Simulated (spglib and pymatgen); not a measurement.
Mg3Ir in P6₃cm

Space group P6₃cm (No. 185); a = b = 7.8581 Å, c = 8.1717 Å, α = β = 90.00°, γ = 120.00°

```json
[
 {"atom": "Mg", "site": "6c", "symmetry": "..m", "x": "0.3695", "y": "0.3695", "z": "0.4113"},
 {"atom": "Mg", "site": "4b", "symmetry": "3..", "x": "0.3333", "y": "0.6667", "z": "0.1996"},
 {"atom": "Mg", "site": "2a", "symmetry": "3.m", "x": "0.0000", "y": "0.0000", "z": "0.3066"},
 {"atom": "Mg", "site": "6c", "symmetry": "..m", "x": "0.2891", "y": "0.2891", "z": "0.0709"},
 {"atom": "Ir", "site": "6c", "symmetry": "..m", "x": "0.3285", "y": "0.3285", "z": "0.7402"}
]
```

**Question.** Do the factor-group analysis of the Γ-point phonons.

**Answer.** Point group 6mm, 24 atoms in the primitive cell, 72 modes. Γ = 8A1 + 4A2 + 4B1 + 8B2 + 12E1 + 12E2. Acoustic: A1 + E1. IR active: 7A1 + 11E1. Raman active: 7A1 + 11E1 + 12E2. Silent: 4A2 + 4B1 + 8B2. (Labels as in phonopy's character tables, standard setting.)

**Question.** Which tensor components does the point group allow?

**Answer.** Point group: 6mm
Centre of inversion: no
Chiral (Sohncke) group: no
Spontaneous polarisation: allowed, components z
Dielectric tensor: 2 independent; non-zero ε11, ε22, ε33
Piezoelectric tensor: 3 independent; non-zero d15, d24, d31, d32, d33
Elastic tensor: 5 independent; non-zero C11, C12, C13, C22, C23, C33, C44, C55, C66

(Cartesian frame: a along x, b in the xy plane; Voigt indices.)

Structure: Materials Project mp-568419, relaxed with DFT. By spglib and pymatgen, symprec 0.01 Å.
